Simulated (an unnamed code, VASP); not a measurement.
# CaICl (1T-CaClI, 1 layer): VASP beside the unnamed code, part 2 of 2

Wanted: the spread between two codes on one cell, functional and k mesh. Of the first pair: The structure shown is the start of the unnamed-code relaxation below; VASP solves that cell, so the two are compared at the walk's first step.

VASP 6.6.1 and the unnamed code.

So far: Set-up; the unnamed code: relaxation, PBE; VASP: single point, PBE, start cell, pair 1.

## 3. VASP: single point, PBE, start cell, pair 1 (continued)

Level of this step: PBE; plane waves and PAW (I, Ca_sv, Cl) (VASP).

Numbers of over 12 decimals in the logs are rounded to 6 here.

From OUTCAR (step 3):

```text
ion  position               nearest neighbor table
   1  0.667  0.333  0.437-   2 3.08   2 3.08   2 3.08
   2  0.000  0.000  0.513-   3 2.71   3 2.71   3 2.71   1 3.08   1 3.08   1 3.08
   3  0.333  0.667  0.563-   2 2.71   2 2.71   2 2.71

  LATTYP: Found a hexagonal cell.
 ALAT       =     4.1562260000
 C/A-ratio  =     6.0626517904

 Subroutine GETGRP returns: Found  6 space group operations
 (whereof  6 operations were pure point group operations)

The static configuration has the point symmetry C_3v.

 Found      7 irreducible k-points:

   k-points           NKPTS =      7   k-points in BZ     NKDIM =      7   number of bands    NBANDS=     18

   dimension x,y,z NGX =    28 NGY =   28 NGZ =  168
   dimension x,y,z NGXF=    56 NGYF=   56 NGZF=  336

   ENCUT  =  400.0 eV  29.40 Ry    5.42 a.u.   6.78  6.78 41.09*2*pi/ulx,y,z

   NELECT =      24.0000    total number of electrons

 k-points in reciprocal lattice and weights: Automatic mesh
   0.00000000  0.00000000  0.00000000       0.028
   0.16666667 -0.00000000  0.00000000       0.167
   0.33333333 -0.00000000  0.00000000       0.167
   0.50000000 -0.00000000  0.00000000       0.083
   0.16666667  0.16666667  0.00000000       0.167
   0.33333333  0.16666667  0.00000000       0.333
   0.33333333  0.33333333  0.00000000       0.056

 dipolmoment           0.000000      0.000000     -0.057983 electrons x Angstroem

 average (electrostatic) potential at core
       1 -98.3954       2 -52.7233       3 -99.2021

 E-fermi :  -2.2242

 k-point     1 :       0.0000    0.0000    0.0000
  band No.  band energies     occupation
    ...
      8      -7.0267      2.00000
      9      -7.0267      2.00000
     10      -5.3643      2.00000
     11      -4.0297      2.00000
     12      -4.0297      2.00000
     13       0.1346      0.00000
     14       0.4289      0.00000
     15       0.4289      0.00000
     16       0.5821      0.00000
     17       1.5404      0.00000
    ...

 k-point     2 :       0.1667   -0.0000    0.0000
  band No.  band energies     occupation
    ...
      8      -7.2348      2.00000
      9      -7.0352      2.00000
     10      -5.2888      2.00000
     11      -4.7631      2.00000
     12      -4.2115      2.00000
     13       0.0906      0.00000
     14       0.5805      0.00000
     15       0.7175      0.00000
     16       0.8486      0.00000
     17       1.5618      0.00000
    ...

 k-point     3 :       0.3333   -0.0000    0.0000
  band No.  band energies     occupation
    ...
      8      -7.1345      2.00000
      9      -7.0563      2.00000
     10      -5.8462      2.00000
     11      -5.1795      2.00000
     12      -4.5181      2.00000
     13      -0.2687      0.00000
     14       0.9518      0.00000
     15       1.2571      0.00000
     16       1.5345      0.00000
     17       1.9931      0.00000
    ...

  Total        1.8306947      1.8306944      0.7374121      0.0000000      0.0000000     -0.0000000
  in kB        7.7810074      7.7810061      3.1342250      0.0000000      0.0000000     -0.0000000
  external PRESSURE =       6.2320795 kB  Pullay stress =       0.0000000 kB

  energy-cutoff  :      400.00
  volume of cell :      376.96
      direct lattice vectors                 reciprocal lattice vectors
     4.156226000  0.000000000  0.000000000     0.240602893  0.138912157  0.000000000
    -2.078113000  3.599397000  0.000000000     0.000000000  0.277824313  0.000000000
     0.000000000  0.000000000 25.197751000     0.000000000  0.000000000  0.039686082

 POSITION                                       TOTAL-FORCE (eV/Angst)
 -----------------------------------------------------------------------------------
      2.07811      1.19980     11.00000        -0.000000     -0.000000     -0.115450
      0.00000      0.00000     12.93408        -0.000000      0.000000     -0.310072
      0.00000      2.39960     14.19775         0.000000     -0.000000      0.425522
 -----------------------------------------------------------------------------------
    total drift:                               -0.000001      0.000002      0.000179

  FREE ENERGIE OF THE ION-ELECTRON SYSTEM (eV)
  ---------------------------------------------------
  free  energy   TOTEN  =       -11.2046468432 eV

  energy  without entropy=      -11.2046468432  energy(sigma->0) =      -11.20464684

 vacuum level on the upper side and lower side of the slab         1.700         2.401

 total charge
# of ion       s       p       d       tot
------------------------------------------
    1        1.503   2.847   0.010   4.360
    2        2.032   5.857   0.241   8.129
    3        1.593   3.583   0.000   5.176
--------------------------------------------------
tot          5.128  12.286   0.250  17.665

[... 3 further parts left out ...]
```

## 4. Comparison

Known differences besides the potentials themselves: the data sets hold 34 valence electrons in the unnamed code (on its default PAW (the set named soft_2) files) and 24 in VASP; the cutoff is 420 eV in the unnamed code and 400 eV in VASP. Total energies have different zeros and are not compared.

Forces (eV/Å; atoms numbered as in POSCAR):

```csv
atom,"unnamed code x, y, z","VASP x, y, z"
I1,"0.000, 0.000, -0.097","0.000, 0.000, -0.115"
Ca2,"0.000, 0.000, -0.308","0.000, 0.000, -0.310"
Cl3,"0.000, 0.000, 0.405","0.000, 0.000, 0.426"
```

The forces differ by 9.3 meV/Å r.m.s., which is 5.2 % of the r.m.s. force of 0.180 eV/Å (both taken over all components). Where the cell holds vacuum, a pressure given here is an average over it and none of the material.

## 5. The unnamed code: relaxation, PBE

This run makes the geometry at which the two programs are then compared.

The structure compared here is the end of the unnamed-code relaxation.

This is the run of step 2 again, met here at its other cell.

## 6. VASP: single point, PBE, cell relaxed in part, pair 2

The same cell, functional, mesh and smearing now go to VASP, with its own data sets.

INCAR reads:

```
SYSTEM = CaICl
PREC = Accurate
ENCUT = 500
EDIFF = 1E-06
NELM = 120
ISMEAR = -1
SIGMA = 0.05
LREAL = .FALSE.
ALGO = Normal
GGA = PE
NBANDS = 18
LORBIT = 11
LWAVE = .FALSE.
LCHARG = .FALSE.
ISIF = 2
LDIPOL = .TRUE.
IDIPOL = 3
DIPOL = 0.5 0.5 0.505
LVHAR = .TRUE.
LASPH = .TRUE.
GGA_COMPAT = .FALSE.
EFERMI = MIDGAP
NELMDL = -8
```

POSCAR reads:

```
CaICl
1.0
    4.3280970785      0.0000000000      0.0000000000
   -2.1640485392      3.7482420200      0.0000000000
    0.0000000000      0.0000000000     25.1977508458
I Ca Cl
1 1 1
Direct
    0.6666666667      0.3333333333      0.4378111113
    0.0000000000      1.0000000000      0.5122962153
    0.3333333334      0.6666666666      0.5631954966
```

KPOINTS reads:

```
Automatic mesh
0
Gamma
6 6 1
0 0 0
```

PAW data sets: I, Ca_sv and Cl (PBE family, release 64).

Launch:

```sh
mpirun -np 1 vasp_std
```

The program printed:

```text
[... set-up lines as in an earlier step ...]
 entering main loop
       N       E                     dE             d eps       ncg     rms          rms(c)
DAV:   1     0.153035344313E+03    0.15304E+03   -0.94357E+03   316   0.916E+02
DAV:   2     0.968923919134E+01   -0.14335E+03   -0.14063E+03   346   0.198E+02
DAV:   3    -0.989929754274E+01   -0.19589E+02   -0.19524E+02   350   0.656E+01
DAV:   4    -0.114537172509E+02   -0.15544E+01   -0.15524E+01   456   0.159E+01
[...]
DAV:  24    -0.112794249038E+02   -0.48730E-05   -0.10825E-07   278   0.130E-03    0.713E-04
DAV:  25    -0.112794265941E+02   -0.16903E-05   -0.41070E-08   268   0.666E-04    0.406E-04
DAV:  26    -0.112794269054E+02   -0.31134E-06   -0.66481E-09   262   0.339E-04
   1 F= -.11279427E+02 E0= -.11279427E+02  d E =-.154422E-17
```

From OUTCAR (step 6):

```text
  Total        0.0279895      0.0279895      0.0340075      0.0000000      0.0000000      0.0000000
  in kB        0.1097032      0.1097032      0.1332905      0.0000000      0.0000000      0.0000000
  external PRESSURE =       0.1175656 kB  Pullay stress =       0.0000000 kB

 POSITION                                       TOTAL-FORCE (eV/Angst)
 -----------------------------------------------------------------------------------
      2.16405      1.24941     11.03186         0.000000     -0.000000     -0.019531
      0.00000      0.00000     12.90871         0.000000     -0.000000      0.002726
      0.00000      2.49883     14.19126        -0.000000      0.000000      0.016805
 -----------------------------------------------------------------------------------
    total drift:                               -0.000001      0.000000      0.000280

  FREE ENERGIE OF THE ION-ELECTRON SYSTEM (eV)
  ---------------------------------------------------
  free  energy   TOTEN  =       -11.2794269054 eV

  energy  without entropy=      -11.2794269054  energy(sigma->0) =      -11.27942691

[... 1 part as in an earlier step ...]

[... 2 further parts left out ...]
[key lines of the parts left out:]
E-fermi :  -2.5509
```

## 7. Comparison

What differs besides the data sets and the points named for the pairs above, as far as they apply: the data sets hold 34 valence electrons in the unnamed code (on its default PAW (the set named soft_2) files) and 24 in VASP; the cutoff is 420 eV in the unnamed code and 500 eV in VASP; the unnamed code's pressure holds a Pulay correction, VASP's none. Total energies have different zeros and are not compared.

Both answers:

```csv
quantity,unnamed code,VASP,difference
pressure (GPa),0.00,0.01,-0.01
gap on the k mesh (eV),4.007,4.008,0.000
```

The largest component of a force difference here is 15 meV/Å. A gap on the mesh is an upper bound, since the band edges may lie between its points. Where the cell holds vacuum, a pressure given here is an average over it and none of the material.

## 8. Summary of results

| Property | Result |
| --- | --- |
| r.m.s. force difference (single point, PBE, start cell, pair 1) | 9.3 meV/Å |
| difference in gap on the k mesh (single point, PBE, cell relaxed in part, pair 2) | -4.8e-4 eV |
| r.m.s. force difference (single point, PBE, cell relaxed in part, pair 2) | 7.1 meV/Å |

In words: The r.m.s. force difference is 9.3 meV/Å (single point, PBE, start cell, pair 1), within the 12 meV/Å picked in this series as the mark of a large difference. The data sets hold unlike numbers of valence electrons (34 in the unnamed code and 24 in VASP), so part of the differences may come from the potentials. Such differences can come from data sets, numerical settings and the points named under the comparisons, not from the functional's error against experiment.

[Lines on the potential files, build, host, timing and source positions are cut from VASP's logs without a mark.]

[Logs are printed without paths, hosts, clocks, repeated set-up lines and the standing remarks that a program may print on its own settings, such as how far it seeks lower states.]

[Hosts, paths, dates, database ids (printed as entryN), source tags and the programs' standing remarks are cut or masked in the printed files.]

[VASP runs that did not converge can be left out without a line of their own.]
